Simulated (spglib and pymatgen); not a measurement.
```cif
data_I4In12Te12
_chemical_formula_sum 'In12 Te12 I4'
_space_group_name_H-M_alt 'Pnma'
_space_group_IT_number 62
_space_group_name_Hall '-P 2ac 2n'
_cell_length_a 11.87943
_cell_length_b 4.37291
_cell_length_c 20.69909
_cell_angle_alpha 90.000
_cell_angle_beta 90.000
_cell_angle_gamma 90.000
loop_
_space_group_symop_operation_xyz
  'x, y, z'
  '-x, -y, -z'
  '-x+1/2, -y, z+1/2'
  'x+1/2, y, -z+1/2'
  'x+1/2, -y+1/2, -z+1/2'
  '-x+1/2, y+1/2, z+1/2'
  '-x, y+1/2, -z'
  'x, -y+1/2, z'
loop_
_atom_site_label
_atom_site_type_symbol
_atom_site_symmetry_multiplicity
_atom_site_Wyckoff_symbol
_atom_site_fract_x
_atom_site_fract_y
_atom_site_fract_z
_atom_site_occupancy
In1 In 4 c 0.17746 0.75000 0.48845 1
In2 In 4 c 0.15648 0.75000 0.13188 1
In3 In 4 c 0.44630 0.25000 0.10340 1
Te1 Te 4 c 0.26370 0.25000 0.19449 1
Te2 Te 4 c 0.33481 0.25000 0.49546 1
Te3 Te 4 c 0.08899 0.75000 0.36075 1
I1 I 4 c 0.06401 0.25000 0.83044 1
```

Task: Describe the stacking of atomic layers parallel to (010) and the surface mesh of an ideal cut.

Result: Surface mesh 11.879 Å × 20.699 Å, angle 90.0°, area 245.89 Å². The stacking repeats (up to a lateral shift) every 4.373 Å. Layers (atoms within 0.1 Å grouped), per mesh:

| layer | height (Å) | atoms | gap to next (Å) |
|---|---|---|---|
| 1 | 0.00 | I2 In6 Te6 | 2.19 |
| 2 | 2.19 | I2 In6 Te6 | 2.19 |

Structure: Materials Project mp-616327, relaxed with DFT. (spglib and pymatgen; tolerance 0.01 Å.)
